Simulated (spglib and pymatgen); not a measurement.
# YbCoO$_{3}$ structure problem

```cif
data_Co4O12Yb4
_chemical_formula_sum 'Yb4 Co4 O12'
_space_group_name_H-M_alt 'Pnma'
_space_group_IT_number 62
_space_group_name_Hall '-P 2ac 2n'
_cell_length_a 5.38855
_cell_length_b 7.39165
_cell_length_c 5.18593
_cell_angle_alpha 90.000
_cell_angle_beta 90.000
_cell_angle_gamma 90.000
loop_
_atom_site_label
_atom_site_type_symbol
_atom_site_symmetry_multiplicity
_atom_site_Wyckoff_symbol
_atom_site_fract_x
_atom_site_fract_y
_atom_site_fract_z
_atom_site_occupancy
Yb1 Yb 4 c 0.06107 0.25000 0.98368 1
Co1 Co 4 b 0.00000 0.00000 0.50000 1
O1 O 8 d 0.20325 0.53980 0.20021 1
O2 O 4 c 0.48744 0.25000 0.07870 1
```

Question: List the strongest reflections for Fe Kα radiation (λ = 1.93735 Å).

Answer: Simulated powder pattern, Fe Kα, λ = 1.93735 Å (kinematic, ideal powder, no thermal factors, no anomalous dispersion; the 30 strongest lines at most, above 1 %, up to 2θ = 90°):

```tsv
2θ (°)	d (Å)	I/Imax (%)	hkl
26.38	4.245	1.3	(011)
30.05	3.737	21	(101)
30.39	3.696	13	(020)
33.77	3.335	18	(111)
42.14	2.694	20	(200)
43.26	2.628	100	(121)
43.87	2.593	26	(002)
45.00	2.531	14	(210)
51.55	2.228	3.3	(112)
52.84	2.177	7.2	(220)
54.30	2.123	12	(022)
56.19	2.057	6.0	(131)
62.46	1.868	19	(202)
63.23	1.848	14	(040)
64.38	1.818	6.6	(230)
64.66	1.811	11	(212)
69.69	1.695	1.1	(132)
71.04	1.667	1.8	(222)
71.58	1.656	4.9	(141)
71.69	1.654	15	(311)
72.10	1.646	2.2	(103)
74.16	1.607	2.4	(113)
77.81	1.542	7.2	(321)
78.94	1.524	7.8	(240)
80.14	1.505	11	(042)
80.21	1.504	21	(123)
81.19	1.489	5.2	(232)
87.74	1.398	9.2	(331)
89.61	1.375	1.2	(151)
```

Structure: Materials Project mp-687081, relaxed with DFT. Worked out with spglib and pymatgen to 0.01 Å.
